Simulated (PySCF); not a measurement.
C₃H₂F₃, charge +1, multiplicity 1. Atoms are numbered in the order given.

```xyz
8

C     -0.0291    -2.1317     0.0000
C      0.6427    -1.0641     0.0000
C     -0.0229     0.4107     0.0000
F     -1.3315     0.3058     0.0000
F      0.4072     1.0028     1.0829
F      0.4072     1.0028    -1.0829
H     -0.6426    -3.0360     0.0000
H      1.7519    -1.0561     0.0000
```
Charge +1, spin multiplicity 1.

Geometry: B3LYP-D3(BJ)/def2-SVP. The spin state was assumed, not searched. The isomer is the one that the SMILES or the coordinates give; other isomers of the formula were not compared.

Level of theory: PBE/def2-TZVP run with PySCF.

Atomic charges (e):

```
atom  Löwdin    IAO
----  ------  -----
C1      0.33   0.24
C2     -0.04  -0.17
C3     -0.73   0.85
F4      0.31  -0.20
F5      0.34  -0.17
F6      0.34  -0.17
H7      0.19   0.30
H8      0.25   0.31
```

Task: Give the Mayer and Wiberg (Löwdin basis) orders of the bonds. (The exact figures need the calculation; the answer reports its results.)

Result: 
| bond | Mayer | Wiberg |
|---|---|---|
| C1–C2 | 2.25 | 2.45 |
| C2–C3 | 0.78 | 0.90 |
| C3–F4 | 1.25 | 1.87 |
| C3–F5 | 1.24 | 1.88 |
| C3–F6 | 1.24 | 1.88 |
| C1–H7 | 0.89 | 0.90 |
| C2–H8 | 0.82 | 0.73 |
